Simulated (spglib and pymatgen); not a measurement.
Space group P4/mmm (No. 123); a = 3.8927 Å, b = 3.8927 Å, c = 16.2484 Å, α = 90.00°, β = 90.00°, γ = 90.00°

```tsv
atom	site	symmetry	x	y	z
Ba	2h	4mm	0.5000	0.5000	0.1839
Ca	2h	4mm	0.5000	0.5000	0.4009
Cu	2g	4mm	0.0000	0.0000	0.3081
Cu	1b	4/mmm	0.0000	0.0000	0.5000
Hg	1a	4/mmm	0.0000	0.0000	0.0000
O	2e	mmm.	0.0000	0.5000	0.5000
O	2g	4mm	0.0000	0.0000	0.1237
O	4i	2mm.	0.0000	0.5000	0.3037
```

All Ca atoms are moved by 0.15 Å along [111], the rest is kept.

**Question.** What space group results, and how do the sites split?

**Answer.** Monoclinic, point group m (order 2, from 16), Pearson symbol mS32. (No energy is implied.) Sites in one of the equivalent settings:

Space group Cm (No. 8); a = 5.505 Å, b = 5.505 Å, c = 16.248 Å, α = 90.00°, β = 90.00°, γ = 90.00°

| atom | site | symmetry | x | y | z |
|---|---|---|---|---|---|
| Ba | 2a | m | 0.0000 | 0.5000 | 0.8161 |
| Ba | 2a | m | 0.0000 | 0.5000 | 0.1839 |
| Ca | 2a | m | 0.0087 | 0.5000 | 0.6078 |
| Ca | 2a | m | 0.0087 | 0.5000 | 0.4097 |
| Cu | 2a | m | 0.0000 | 0.0000 | 0.6919 |
| Cu | 2a | m | 0.0000 | 0.0000 | 0.3081 |
| Cu | 2a | m | 0.5000 | 0.5000 | 0.5000 |
| Hg | 2a | m | 0.0000 | 0.0000 | 0.0000 |
| O | 4b | 1 | 0.2500 | 0.2500 | 0.5000 |
| O | 2a | m | 0.0000 | 0.0000 | 0.8763 |
| O | 2a | m | 0.0000 | 0.0000 | 0.1237 |
| O | 4b | 1 | 0.2500 | 0.2500 | 0.3037 |
| O | 4b | 1 | 0.2500 | 0.2500 | 0.6963 |

Coordinates from mp-22601 of the Materials Project (computed, not measured). By spglib and pymatgen, symprec 0.01 Å.
